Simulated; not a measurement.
## MoSi2N4/MoSi2N4 (MoSi2N4 type multilayer): converging the G0W0 gap

Aim: see how the G0W0 gap of MoSi2N4/MoSi2N4 (MoSi2N4 type multilayer) on PBEsol moves with empty bands and screening cutoff, and what each rung costs.

Method: G0W0 on PBEsol, plane waves, PAW; PAW set soft_1.

**1. The structure**

The cell holds 14 atoms: 2 Mo, 8 N and 4 Si. Its edges and angles: a = 2.879 Å, b = 2.879 Å, c = 56.400 Å, α = 90.0°, β = 90.0°, γ = 120.0°. It derives from Mo1N4Si2. Regions: layer 1 (MoSi2N4), 7 atoms (1 Mo, 4 N and 2 Si); layer 2 (MoSi2N4), 7 atoms (1 Mo, 4 N and 2 Si). Vacuum lies along c.

Structure file:

```xyz
14
Lattice="2.8792 0.0000 0.0000 -1.4396 2.4935 0.0000 0.0000 0.0000 56.4000" Properties=species:S:1:pos:R:3
Mo    0.0000    0.0000   23.3918
N     0.0000    1.6623   24.6243
N     0.0000    1.6623   22.1583
Si    0.0000    1.6623   26.3578
Si    0.0000    1.6623   20.4231
N     1.4396    0.8312   26.8584
N     1.4396    0.8312   19.9120
Mo    0.0000    0.0000   33.0082
N     1.4396    0.8312   34.2417
N     1.4396    0.8312   31.7757
Si    1.4396    0.8312   35.9769
Si    1.4396    0.8312   30.0422
N     0.0000    1.6623   36.4880
N     0.0000    1.6623   29.5416
```

The structure was relaxed with PBEsol-D3(BJ). The runs that relaxed it are not among those shown. The Coulomb interaction is cut off across the vacuum.

**2. 198 empty bands, screening to 36 eV**

G0W0 replaces the xc potential by the self-energy, built once from these orbitals. Only a window of levels is corrected, while the sums run over the empty bands that the input names. This step takes PAW set soft_1 files.

Contents of input.yaml:

```yaml
crystal:
  lattice:
    - [2.8792076796, 0.0, 0.0]
    - [-1.4396038398, 2.4934669933, 0.0]
    - [0.0, 0.0, 56.4]
  atoms:
    - { symbol: Mo, position: [0.0, 0.0, 0.4147479576] }
    - { symbol: "N", position: [0.3333333333, 0.6666666667, 0.4366006737] }
    - { symbol: "N", position: [0.3333333333, 0.6666666667, 0.3928771717] }
    - { symbol: Si, position: [0.3333333333, 0.6666666667, 0.4673375125] }
    - { symbol: Si, position: [0.3333333333, 0.6666666667, 0.362112099] }
    - { symbol: "N", position: [0.6666666667, 0.3333333333, 0.476213252] }
    - { symbol: "N", position: [0.6666666667, 0.3333333333, 0.353048852] }
    - { symbol: Mo, position: [0.0, 0.0, 0.5852520424] }
    - { symbol: "N", position: [0.6666666667, 0.3333333333, 0.6071228283] }
    - { symbol: "N", position: [0.6666666667, 0.3333333333, 0.5633993263] }
    - { symbol: Si, position: [0.6666666667, 0.3333333333, 0.637887901] }
    - { symbol: Si, position: [0.6666666667, 0.3333333333, 0.5326624875] }
    - { symbol: "N", position: [0.3333333333, 0.6666666667, 0.646951148] }
    - { symbol: "N", position: [0.3333333333, 0.6666666667, 0.523786748] }
  periodic: [true, true, false]
kpoints:
  mp_grid: { grid: [9, 9, 1] }
hamiltonian:
  xc: pbesol
  pseudopotentials: { kind: paw, paw: { folder: soft_1 }, xc_functional: pbe }
scf:
  occupations: { method: fixed }
gw:
  n_empty_bands: 198
  ecut_chi: 36
  qp_bands: [v4, c4]
  qp_kpoints: band_edges
  screening: { model: contour_deformation }
```

Command:

```console
> dft run input.yaml --threads 2 --pin off --max-ram 92160MiB --backend cuda --events-out ev --progress --plain --runs-dir out --devices 1 --max-vram 13GiB
```

Numbers of over 12 decimals in the logs are rounded to 6 here.

What it wrote:

```text
GPUs: using 1 of 1 available (devices: 1).
Engine: dft, x86_64-unknown-linux-gnu
Pseudopotentials: kind: paw
Pseudopotential: Mo, paw, valence charge 14, recommended cutoff 420 eV (normal), soft_1/Mo.paw
Pseudopotential: N, paw, valence charge 5, recommended cutoff 420 eV (normal), soft_1/N.paw
Pseudopotential: Si, paw, valence charge 4, recommended cutoff 420 eV (normal), soft_1/Si.paw
Functional definition: PBEsol
  exchange = pbesol_x
  correlation = pbesol_c
device memory: the entry about to start is reckoned to put 3.3 GiB on a device that reports 23.0 GiB free (of which the cap on the GPU budget leaves the run 13.0 GiB)
GPU FFT provider: cuFFT
GPU libraries: cuBLAS 13.8.2, cuFFT 12.4.0, cuSOLVER 12.3.4
Crystal: 14 atoms, lattice volume = 404.907 Å³
Basis set: ecut = 420 eV, 7917 PW (Γ)
Bands: 56, of which v1, the nominal top of the filled ones, is band 42 counted from 1 (41 counted from 0)
Symmetry: 12 space group operations
Space group: P-3m1 (ITA 164), of the structure as read, at distance tolerance 7.4e-5 Å
k-points: 12 of 81
Non-local potential: Mo, projectors of the file, l = 0: 3, l = 1: 2, l = 2: 2, l = 3: 1
Non-local potential: N, projectors of the file, l = 0: 2, l = 1: 2, l = 2: 1
Non-local potential: Si, projectors of the file, l = 0: 2, l = 1: 2, l = 2: 1
PAW form: soft (Blöchl's): semilocal exchange-correlation on the pseudo side does not see the compensation charge
PAW frozen core: Mo, regenerated for the run's functional, and the local potential with it (the file was generated under x = pbe(κ = 0.804, μ = 0.219515), c = pbe(β = 0.066725))
PAW frozen core: N, regenerated for the run's functional, and the local potential with it (the file was generated under x = pbe(κ = 0.804, μ = 0.219515), c = pbe(β = 0.066725))
PAW frozen core: Si, regenerated for the run's functional, and the local potential with it (the file was generated under x = pbe(κ = 0.804, μ = 0.219515), c = pbe(β = 0.066725))
PAW one-centre angular grid: Mo, 590 points (default); XC on 64 Gauss nodes
PAW one-centre angular grid: N, 110 points (default); XC on 64 Gauss nodes
PAW one-centre angular grid: Si, 110 points (default); XC on 64 Gauss nodes
Initial density: superposition of atomic densities (neutral atoms: chi_scale 0, normalization atom)
Initial wavefunctions: pseudopotential atomic-orbital guess
GPU buffer pool allocated for 153600 grid points (all kernels)
GPU transforms: local potential and band sums: pruned to the plane-wave sphere, on 20×20×384
Functional: x = pbesol(κ = 0.804, μ = 0.123457), c = pbesol(β = 0.046)
SCF iter   1: F=—  HF=-15342.231841 eV  |F-HF|=—  |Δ(HF+E_count)|=         —  Δρ=1.19e-1  dr2=6.72e1  ethr=3.10e-3  ⟨swp⟩=7.8  Hψ=4066  notcnv=0  defer=137
preconditioner: auto → Resta (q_TF=auto, 2.099 Å⁻¹)  ε∞=2.2  [insulator: Δε(μ)=1.997 eV  Ē_g=13.860 eV  n_scr=36 (ndim 8)  ℏωp=15.2 eV  f_vac=0.643  ε∞_Penn≈2.2  vacuum switching on, ρ_ref=1.4e-2 e/Å³]
SCF iter   2: F=—  HF=-15327.813598 eV  |F-HF|=—  |Δ(HF+E_count)|=    1.44e1  Δρ=6.62e-2  dr2=2.57e1  ethr=3.10e-3  ⟨swp⟩=6.0  Hψ=2633  notcnv=0  defer=131
SCF iter   3: F=—  HF=-15324.338148 eV  |F-HF|=—  |Δ(HF+E_count)|=    3.48e0  Δρ=2.47e-2  dr2=2.42e0  ethr=3.10e-3  ⟨swp⟩=4.8  Hψ=1742  notcnv=0  defer=128
SCF iter   4: F=—  HF=-15323.849822 eV  |F-HF|=—  |Δ(HF+E_count)|=   4.88e-1  Δρ=1.06e-2  dr2=2.53e-1  ethr=2.88e-3  ⟨swp⟩=2.5  Hψ=1044  notcnv=0  defer=128
SCF iter   5: F=—  HF=-15323.865317 eV  |F-HF|=—  |Δ(HF+E_count)|=   1.55e-2  Δρ=4.26e-3  dr2=1.17e-1  ethr=3.01e-4  ⟨swp⟩=3.0  Hψ=1274  notcnv=0  defer=138
SCF iter   6: F=—  HF=-15323.850211 eV  |F-HF|=—  |Δ(HF+E_count)|=   1.51e-2  Δρ=2.54e-3  dr2=3.77e-2  ethr=1.39e-4  ⟨swp⟩=3.2  Hψ=1015  notcnv=0  defer=143
SCF iter   7: F=—  HF=-15323.847667 eV  |F-HF|=—  |Δ(HF+E_count)|=   2.54e-3  Δρ=1.19e-3  dr2=1.44e-2  ethr=4.49e-5  ⟨swp⟩=3.6  Hψ=1456  notcnv=0  defer=141
SCF iter   8: F=—  HF=-15323.845498 eV  |F-HF|=—  |Δ(HF+E_count)|=   2.17e-3  Δρ=5.38e-4  dr2=1.80e-3  ethr=1.71e-5  ⟨swp⟩=2.9  Hψ=1063  notcnv=0  defer=142
SCF iter   9: F=—  HF=-15323.845414 eV  |F-HF|=—  |Δ(HF+E_count)|=   8.38e-5  Δρ=9.55e-5  dr2=1.12e-4  ethr=2.14e-6  ⟨swp⟩=3.1  Hψ=1346  notcnv=0  defer=144
SCF iter  10: F=—  HF=-15323.845401 eV  |F-HF|=—  |Δ(HF+E_count)|=   1.28e-5  Δρ=5.24e-5  dr2=1.02e-5  ethr=1.34e-7  ⟨swp⟩=3.7  Hψ=1377  notcnv=0  defer=143
SCF iter  11: F=—  HF=-15323.845399 eV  |F-HF|=—  |Δ(HF+E_count)|=   1.92e-6  Δρ=2.37e-5  dr2=2.67e-6  ethr=1.22e-8  ⟨swp⟩=3.4  Hψ=1490  notcnv=0  defer=138
SCF iter  12: F=-15323.845399 eV  HF=-15323.845399 eV  |F-HF|=3.69e-8  |Δ(HF+E_count)|=   4.41e-7  Δρ=4.33e-6  dr2=8.02e-8  ethr=1.19e-10  ⟨swp⟩=27.5  Hψ=6094  notcnv=0
SCF 1 converged in 12 iterations: F = -15323.845399 eV  dr2 = 8.02e-8
  greatest PAW one-centre occupation: 0.999 electrons in one spin orbital (limit 2), on the Mo atom at site 7 (counted from 0), in its partial waves of l = 0
device memory: the entry about to start is reckoned to put 3.9 GiB (of the 4.0 GiB reckoned in all, the device holds 0.1 GiB already) on a device that reports 23.1 GiB free (of which the cap on the GPU budget leaves the run 12.9 GiB)
NSCF: frozen V_eff on 12 k-points
the band table was solved once the SCF had ended and its energy, with any forces and stress, was formed, with the checks that follow a solve (4156 applications of the Hamiltonian). They found nothing against the state; the energy, forces and stress were not computed again (output.eigenvalues in the input reference)
device memory: the entry about to start is reckoned to put 3.5 GiB on a device that reports 23.1 GiB free (of which the cap on the GPU budget leaves the run 13.0 GiB)
NSCF: frozen V_eff on 12 k-points
G₀W₀ screening: q 1/12
[... further progress lines ...]
device memory: the entry about to start is reckoned to put 1.4 GiB on a device that reports 38.2 GiB free (of which the cap on the GPU budget leaves the run 13.0 GiB)
NSCF: frozen V_eff on 1 k-points
SCF converged after 12 iterations
Free energy (F): -15323.845399 eV
Harris-Foulkes:  -15323.845399 eV  (|F-HF|=3.69e-8)
Internal energy: -15323.845399 eV  (E = F + TS)
E sigma→0 (E₀):  -15323.845399 eV
Fermi energy:    -5.320460 eV
--- Per-component energies (eV) ---
  E_band       = -1638.574121
  E_kinetic    = 2076.996914
  E_local      = -714184.219267  (includes V_loc(G=0)·N_el)
  E_nonlocal   = 663.065387
  E_hartree    = 355770.669171
  E_xc         = -1056.811342
  E_vxc        = -1244.743640  (∫ρ·V_xc dr)
  E_paw        = -9286.340818  (= ΣΔE_a)
  E_vpaw       = -490.961534  (= ΣTr[D̂ρ^β])
  E_aug_tail   = 0.006970  (compensation charges beyond the density's cutoff)
  E_ewald      = 350692.017953
  E_core_change = 0.769633  (= ΣΔE_core)
  E_smearing   = -0.000000  (= −TS)
  E_closure    = -0.000000  (closes the sum)
  Σ components = -15323.845399   (vs F -15323.845399, Δ=0.00e0)
--- Band table (eV; the first three rows and the last of 12) ---
  k-point 0: bands = [... 38 lower, -8.0101, -7.3563, -5.4432, -5.3205, -2.5566, -2.5566, -2.5554, -2.5554, ... 10 higher]
  k-point 1: bands = [... 38 lower, -7.6919, -7.3255, -5.6943, -5.6418, -2.7533, -2.6723, -2.6007, -2.6004, ... 10 higher]
  k-point 2: bands = [... 38 lower, -7.8485, -7.4481, -6.4368, -6.4156, -2.6825, -2.6598, -2.6577, -2.5773, ... 10 higher]
  k-point 11: bands = [... 38 lower, -7.7394, -7.7394, -5.7869, -5.7869, -3.6439, -3.6439, -1.2090, -1.2090, ... 10 higher]
  ° read free of the cell's end (the report's vacuum.weakly_bound_levels)
--- G₀W₀: contour deformation, 6 samples at zero and on the imaginary axis and 2 off it, 81 q-points, 198 empty bands' worth ---
  eigenvalues of the whole cell's RPA ε∞ on this k-mesh (on a slab, of 1 + 4πα/V) = 1.2721, 3.8120, 3.8120; static W/v taken at q = 0 is 0.396449
  bands read: the sum over 240 bands ends inside a degenerate multiplet in 1 slot, whose members it reads at an even weight; the widest, k=0: bands 240 to 241 (counted from 1) at 1/2 each
  gw.qp_kpoints: band_edges: 8 of 12 stored k-points solved, in 1 pass; an edge of the gap read off the rows below is read off those points alone
    valence top: of the k-points left out ik 8 came nearest to being solved in a further pass, in band 42 (counted from 1, as in the quasiparticle table): it holds the edge there only if its correction is more favourable than any solved in that band by at least 0.912 eV; those differ by 0.283 eV
    conduction bottom: of the k-points left out ik 9 came nearest to being solved in a further pass, in band 44 (counted from 1, as in the quasiparticle table): it holds the edge there only if its correction is more favourable than any solved in that band by at least 0.729 eV; those differ by 0.357 eV
    ik  band        ε_KS         Σx   Σc(E_QP)       V_xc       Z   E_QP_lin       E_QP  E_QP is
     0    39     -8.0101   -21.2937     3.7946   -17.4069  0.7683    -8.1024    -8.1022  root
     0    40     -7.3563   -21.6279     3.7549   -17.8528  0.7748    -7.3765    -7.3765  root
     0    41     -5.4432   -20.9871     1.5896   -19.9979  0.7721    -4.8465    -4.8428  root
     0    42     -5.3205   -21.1387     1.6743   -20.0670  0.7736    -4.7214    -4.7178  root
     0    43     -2.5566   -15.1805    -3.5424   -20.2034  0.7654    -1.0190    -1.0761  root
     0    44     -2.5566   -15.1805    -3.5424   -20.2034  0.7654    -1.0190    -1.0761  root
     0    45     -2.5554   -15.1881    -3.5408   -20.2096  0.7653    -1.0174    -1.0746  root
     0    46     -2.5554   -15.1881    -3.5408   -20.2096  0.7653    -1.0174    -1.0746  root
     1    39     -7.6919   -21.7835     3.7300   -18.1620  0.7695    -7.5836    -7.5834  root
     1    40     -7.3255   -21.8008     3.7820   -18.0395  0.7746    -7.3049    -7.3049  root
     1    41     -5.6943   -21.0587     1.7988   -19.8461  0.7697    -5.1120    -5.1081  root
     1    42     -5.6418   -21.0842     1.8288   -19.8362  0.7708    -5.0648    -5.0610  root
     1    43     -2.7533   -14.5362    -3.5660   -19.5019  0.7740    -1.3096    -1.3537  root
     1    44     -2.6723   -14.7138    -3.5506   -19.6851  0.7718    -1.2036    -1.2515  root
     1    45     -2.6007   -15.2966    -3.5656   -20.3473  0.7657    -1.0588    -1.1156  root
     1    46     -2.6004   -15.3001    -3.5647   -20.3500  0.7656    -1.0583    -1.1151  root
     2    39     -7.8485   -21.4668     3.8041   -17.6674  0.7675    -7.8438    -7.8438  root
     2    40     -7.4481   -21.7054     3.7683   -17.9346  0.7730    -7.4506    -7.4506  root
     2    41     -6.4368   -20.6254     1.9898   -19.1618  0.7636    -5.9146    -5.9107  root
     2    42     -6.4156   -20.6570     2.0093   -19.1704  0.7642    -5.8967    -5.8929  root
     2    43     -2.6825   -14.6994    -3.6167   -19.7115  0.7731    -1.2417    -1.2871  root
     2    44     -2.6598   -15.6153    -3.6974   -20.8198  0.7657    -1.0941    -1.1528  root
     2    45     -2.6577   -15.6202    -3.6978   -20.8254  0.7657    -1.0915    -1.1503  root
     2    46     -2.5773   -14.9541    -3.5974   -19.9702  0.7703    -1.1084    -1.1586  root
[...]
11    39     -7.7394   -21.0209     3.5960   -17.2441  0.7698    -7.9208    -7.9202  root
    11    40     -7.7394   -21.0209     3.5960   -17.2441  0.7698    -7.9208    -7.9202  root
    11    41     -5.7869   -20.8084     1.4688   -20.0312  0.7744    -5.0999    -5.0953  root
    11    42     -5.7869   -20.8084     1.4688   -20.0312  0.7744    -5.0999    -5.0953  root
    11    43     -3.6439   -17.2535    -2.8633   -21.5715  0.7694    -2.1455    -2.1892  root
    11    44     -3.6439   -17.2535    -2.8633   -21.5715  0.7694    -2.1455    -2.1892  root
    11    45     -1.2090   -15.9969    -4.7936   -22.2773  0.7421     0.3680     0.2778  root
    11    46     -1.2090   -15.9969    -4.7936   -22.2773  0.7421     0.3680     0.2778  root
```

Wall time 51 s (1 × NVIDIA H100 80GB HBM3 (shared by 6 runs) with 2 threads of AMD EPYC 7R13 (Zen 3), shared host); peak memory 1.7 GiB; 75 s of CPU time.

This step gave:

```
bands summed                                 : 240
plane waves in the screening matrix          : 241
q-points in the mesh                         : 81
G0W0 gap on the mesh                         : 2.529 eV
k of the valence top                         : 0, 0, 0
k of the conduction bottom                   : 0.3333, 0.3333, 0
starting gap on the mesh                     : 1.677 eV
Z at the valence top                         : 0.7736
Z at the conduction bottom                   : 0.7694
least direct G0W0 gap on the computed points : 2.906 eV
```

The gap on the mesh goes from 1.68 eV to 2.53 eV, a correction of +0.85 eV. Between the two edge states, bare exchange in place of the xc potential would open the gap by 5.39 eV, and correlation takes back 4.54 eV.

**3. 481 empty bands, screening to 65 eV**

Bands and screening cutoff are moved together, since each hides the error of the other.

input.yaml: that of step 2 with these lines changed.

```diff
@@ -28,5 +28,6 @@
   occupations: { method: fixed }
+  convergence: { dr2_threshold: 1.0e-10 }
 gw:
-  n_empty_bands: 198
-  ecut_chi: 36
+  n_empty_bands: 481
+  ecut_chi: 65.0
   qp_bands: [v4, c4]
```

What it wrote:

```text
GPUs: using 1 of 1 available (devices: 1).
[...]
GPU FFT provider: cuFFT
GPU libraries: cuBLAS 13.8.2, cuFFT 12.4.0, cuSOLVER 12.3.4
Crystal: 14 atoms, lattice volume = 404.907 Å³
Basis set: ecut = 420 eV, 7917 PW (Γ)
Bands: 56, of which v1, the nominal top of the filled ones, is band 42 counted from 1 (41 counted from 0)
[... 1 set-up line left out ...]
[...]
k-points: 12 of 81
[...]
GPU buffer pool allocated for 153600 grid points (all kernels)
[...]
SCF iter   1: F=—  HF=-15342.231841 eV  |F-HF|=—  |Δ(HF+E_count)|=         —  Δρ=1.19e-1  dr2=6.72e1  ethr=3.10e-3  ⟨swp⟩=7.8  Hψ=4066  notcnv=0  defer=137
[...]
SCF iter  16: F=-15323.845399 eV  HF=-15323.845399 eV  |F-HF|=4.11e-10  |Δ(HF+E_count)|=  3.26e-10  Δρ=7.33e-8  dr2=2.32e-11  ethr=1.00e-12  ⟨swp⟩=28.0  Hψ=5152  notcnv=0
SCF 1 converged in 16 iterations: F = -15323.845399 eV  dr2 = 2.32e-11
[...]
NSCF: frozen V_eff on 12 k-points
[...]
G₀W₀ screening: q 1/12
[... further progress lines ...]
[...]
SCF converged after 16 iterations
Free energy (F): -15323.845399 eV
[...]
Internal energy: -15323.845399 eV  (E = F + TS)
E sigma→0 (E₀):  -15323.845399 eV
Fermi energy:    -5.320020 eV
[...]
--- Band table (eV; the first three rows and the last of 12) ---
  k-point 0: bands = [... 38 lower, -8.0097, -7.3559, -5.4428, -5.3200, -2.5562, -2.5562, -2.5550, -2.5550, ... 10 higher]
  k-point 1: bands = [... 38 lower, -7.6915, -7.3251, -5.6938, -5.6414, -2.7529, -2.6719, -2.6003, -2.5999, ... 10 higher]
  k-point 2: bands = [... 38 lower, -7.8481, -7.4477, -6.4363, -6.4152, -2.6821, -2.6593, -2.6573, -2.5768, ... 10 higher]
  k-point 11: bands = [... 38 lower, -7.7390, -7.7390, -5.7864, -5.7864, -3.6434, -3.6434, -1.2085, -1.2085, ... 10 higher]
  ° read free of the cell's end (the report's vacuum.weakly_bound_levels)
[...]
0    39     -8.0097   -21.2937     3.6159   -17.4069  0.7606    -8.2820    -8.2807  root
     0    40     -7.3559   -21.6279     3.5566   -17.8528  0.7662    -7.5751    -7.5744  root
     0    41     -5.4428   -20.9870     1.2484   -19.9979  0.7644    -5.1843    -5.1835  root
     0    42     -5.3200   -21.1386     1.3343   -20.0670  0.7656    -5.0581    -5.0574  root
     0    43     -2.5562   -15.1805    -3.9096   -20.2034  0.7564    -1.4166    -1.4429  root
     0    44     -2.5562   -15.1805    -3.9096   -20.2034  0.7564    -1.4166    -1.4429  root
     0    45     -2.5550   -15.1881    -3.9081   -20.2096  0.7563    -1.4153    -1.4415  root
     0    46     -2.5550   -15.1881    -3.9081   -20.2096  0.7563    -1.4153    -1.4415  root
[...]
11    43     -3.6434   -17.2534    -3.2664   -21.5714  0.7613    -2.5742    -2.5918  root
    11    44     -3.6434   -17.2534    -3.2664   -21.5714  0.7613    -2.5742    -2.5918  root
    11    45     -1.2085   -15.9968    -5.1697   -22.2772  0.7349    -0.0542    -0.0978  root
    11    46     -1.2085   -15.9968    -5.1697   -22.2772  0.7349    -0.0542    -0.0978  root
```

Elapsed: 2 min, on 1 × NVIDIA H100 80GB HBM3 (shared by 6 runs) with 2 threads; peak memory 2.6 GiB.

This step gave:

| Quantity | Value |
| --- | --- |
| bands summed | 523 |
| plane waves in the screening matrix | 429 |
| q-points in the mesh | 81 |
| G0W0 gap on the mesh | 2.466 eV |
| k of the valence top | 0, 0, 0 |
| k of the conduction bottom | 0.3333, 0.3333, 0 |
| starting gap on the mesh | 1.677 eV |
| Z at the valence top | 0.7656 |
| Z at the conduction bottom | 0.7613 |
| least direct G0W0 gap on the computed points | 2.874 eV |

Against the run with 9×9×1 mesh, 198 empty bands, screening to 36 eV, PAW set soft_1 files, the gap moves by −0.06 eV.

**4. Side by side**

Times are wall times on 1 × NVIDIA H100 80GB HBM3 (shared by 6 runs) with 2 threads of AMD EPYC 7R13 (Zen 3), shared host, good to a factor of about two.

| mesh | files | frequency | bands summed | cutoff (eV) | start (eV) | G0W0 (eV) | time | host memory (GiB) |
| --- | --- | --- | --- | --- | --- | --- | --- | --- |
| 9×9×1 | PAW set soft_1 | contour deformation | 240 | 36 | 1.677 | 2.529 | 51 s | 1.7 |
| 9×9×1 | PAW set soft_1 | contour deformation | 523 | 65 | 1.677 | 2.466 | 2 min | 2.6 |

How the two edges are built up, in eV (the quasiparticle level is the starting level plus Σx plus Σc less Vxc):

| run | edge | start | Σx | Σc | Vxc | Z | QP |
| --- | --- | --- | --- | --- | --- | --- | --- |
| 240 bands | valence top | -5.32 | -21.14 | 1.67 | -20.07 | 0.77 | -4.72 |
| 240 bands | conduction bottom | -3.64 | -17.25 | -2.86 | -21.57 | 0.77 | -2.19 |
| 523 bands | valence top | -5.32 | -21.14 | 1.33 | -20.07 | 0.77 | -5.06 |
| 523 bands | conduction bottom | -3.64 | -17.25 | -3.27 | -21.57 | 0.76 | -2.59 |

**5. What came out**

```
240 bands, 36 eV                    : 2.529 eV
523 bands, 65 eV                    : 2.466 eV
estimated limit in bands and cutoff : 2.41 eV
mesh and start                      : 9×9×1, PBEsol
```

A line in one over the bands through the two rungs gives 2.41 eV, −0.05 eV from the top rung; with two points alone it is an unchecked estimate. The rungs stand 0.12 eV (240 bands) and 0.05 eV (523 bands) from it. From 240 to 523 bands the gap moves by −0.06 eV while the time grows 2.3-fold. Σc changes by −0.34 eV at the valence top and −0.40 eV at the conduction bottom, so the levels themselves move more than the gap between them. The mesh in the plane is coarse for a sheet; gap and any exciton binding can still move on denser ones. The many-body steps are scalar-relativistic: spin-orbit coupling is not in them.

[Paths, hosts, dates, memory and timing lines, banners, echoed tables and standing remarks are left out of the program output.]

[Logs are printed without paths, hosts, clocks, repeated set-up lines and the standing remarks that a program may print on its own settings, such as how far it seeks lower states.]

[Runs of the session that timed out or met a known fault of the program may be left out.]

[Cells called generated may have been cut or substituted from an entry of the Crystallography Open Database or the Materials Project.]

[Hosts, paths, dates, database ids (printed as entryN), source tags and the programs' standing remarks are cut or masked in the printed files.]
